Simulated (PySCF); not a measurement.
Calculation: PBE-D3(BJ)/def2-TZVP // B3LYP-D3(BJ)/def2-TZVP (PySCF 2.14.0). Gas-phase values, no solvent. Excitations are Tamm–Dancoff values on a coarser integration grid. The basis has no diffuse functions, so Rydberg states are missing or too high.

Reference species (SMILES): `C=BC` (neutral, multiplicity 1).

| Item | Value |
|---|---|
| S1–T1 gap (TDA) | 0.44 eV |
| S1 oscillator strength | 0.000 |
| brightest of the four lowest singlets (TDA) | 6.87 eV |
| S1 excitation (TDA) | 3.44 eV |

Changed species: `[H]/B=C/C`.

Task: What does the change do to the S1–T1 gap (TDA), S1 oscillator strength, brightest of the four lowest singlets (TDA) and S1 excitation (TDA)?

Result: the S1–T1 gap (TDA) rises by 0.04 eV, to 0.48 eV; the S1 oscillator strength stays essentially unchanged; the brightest of the four lowest singlets (TDA) falls by 0.23 eV, to 6.64 eV; the S1 excitation (TDA) decreases by 0.57 eV, to 2.87 eV.
